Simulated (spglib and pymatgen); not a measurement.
NaCrO₂: one structure

Space group R-3m, hexagonal axes (No. 166); a = b = 2.9908 Å, c = 15.7623 Å, α = β = 90.00°, γ = 120.00°

```csv
atom,site,symmetry,x,y,z
Na,3b,-3m,0.0000,0.0000,0.5000
Cr,3a,-3m,0.0000,0.0000,0.0000
O,6c,3m,0.0000,0.0000,0.2672
```

**Question.** Treat the ions as point charges Na +1, Cr +3, O -2: what are the Madelung potentials and the lattice sum per formula unit?

**Answer.** Ewald energy -105.96 eV per NaCrO2 (-10223 kJ/mol). Potentials: Na (3b) -13.60 V, Cr (3a) -33.23 V, O (6c) 24.66 V (zero of potential: the cell average). This is the point-charge term alone, without repulsion, polarisation or covalency.

Structure: Materials Project mp-578604, relaxed with DFT. Worked out with spglib and pymatgen to 0.01 Å.
